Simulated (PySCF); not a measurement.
Gas-phase reaction: 4 BH3 + 3 N2 + 2 BCl3 ⇌ 2 B3N3Cl3H3 + 3 H2

Energies from PySCF, thermal terms from the rigid-rotor harmonic-oscillator model, ideal gas at 1 bar. † marks an energy on the PBE0/def2-TZVP geometry and frequencies. CCSD(T) freezes the core. All species are closed-shell singlets. B3LYP is the form with VWN-RPA correlation. CCSD(T) isn't extrapolated to the basis-set limit. The harmonic model lacks anharmonicity and excited electronic states, which grow with temperature; levels with a mode under 35 cm⁻¹ are left out. Soft modes under 120 cm⁻¹ make the harmonic entropy rough for B3N3Cl3H3.

ΔH° and ΔS° at 298 K: B3LYP/def2-TZVP† -1521 kJ, -752 J/K; BLYP/def2-TZVP† -1434 kJ, -752 J/K; CCSD(T)/def2-SVP† -1534 kJ, -752 J/K; M06-2X/def2-TZVP† -1644 kJ, -752 J/K; PBE0/def2-SVP† -1796 kJ, -752 J/K.

Problem. With the heat capacities included, give log10 K (1 bar) at 1000, 1200, 1600, 1800, 2000 K from B3LYP/def2-TZVP†, BLYP/def2-TZVP†, CCSD(T)/def2-SVP†, M06-2X/def2-TZVP†, PBE0/def2-SVP†.

Solution. 
```
T (K)  B3LYP/def2-TZVP†  BLYP/def2-TZVP†  CCSD(T)/def2-SVP†  M06-2X/def2-TZVP†  PBE0/def2-SVP†
-----  ----------------  ---------------  -----------------  -----------------  --------------
1000               41.2             36.6               41.8               47.6            55.5
1200               28.3             24.5               28.8               33.6            40.3
1600               12.4              9.5               12.8               16.4            21.3
1800                7.1              4.6                7.5               10.7            15.1
2000                3.0              0.7                3.3                6.2            10.1
```
